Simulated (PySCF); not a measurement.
Gas-phase reaction: GeH₂Cl₂ + 2 GeH₃ → GeH₂ + 2 GeH₃Cl

Computed with PySCF and rigid-rotor harmonic-oscillator thermochemistry at 1 bar. † marks an energy on the PBE0/def2-TZVP geometry and frequencies; other levels use their own. MP2 and CCSD(T) freeze the core. 6-31G* has spherical d functions here. Open shells (unrestricted): GeH₃ (multiplicity 2); the rest are closed-shell singlets. B3LYP is the form with VWN-RPA correlation. Ge: all electrons, no relativistic terms. GeH₃, GeH₂: computed as isolated molecules; such fragments, hydroxides, amides, oligomers or adducts are transient or little studied in the gas. MP2 isn't extrapolated to the basis-set limit; its ΔH°(298 K) is -73.8 kJ in def2-SVP and -85.2 kJ in def2-TZVPP. CCSD(T) isn't extrapolated to the basis-set limit; its ΔH°(298 K) is -88.4 kJ in def2-SVP and -96.1 kJ in def2-TZVPP. The harmonic model lacks anharmonicity and excited electronic states, which grow with temperature; levels with a mode under 35 cm⁻¹ are left out.

ΔH° and ΔS° at 298 K: B3LYP/6-31G* -107 kJ, -12 J/K; CCSD(T)/def2-SVP† -88 kJ, -12 J/K; CCSD(T)/def2-TZVPP† -96 kJ, -12 J/K; MP2/def2-SVP† -74 kJ, -12 J/K.

### Question
With the heat capacities included, give log10 K (1 bar) at 500, 800, 1400, 1600, 2000 K from B3LYP/6-31G*, CCSD(T)/def2-SVP†, CCSD(T)/def2-TZVPP†, MP2/def2-SVP†.

### Answer
```tsv
T (K)	B3LYP/6-31G*	CCSD(T)/def2-SVP†	CCSD(T)/def2-TZVPP†	MP2/def2-SVP†
500	10.5	8.6	9.4	7.0
800	6.3	5.1	5.6	4.1
1400	3.2	2.6	2.8	2.0
1600	2.7	2.1	2.4	1.7
2000	2.0	1.5	1.7	1.2
```
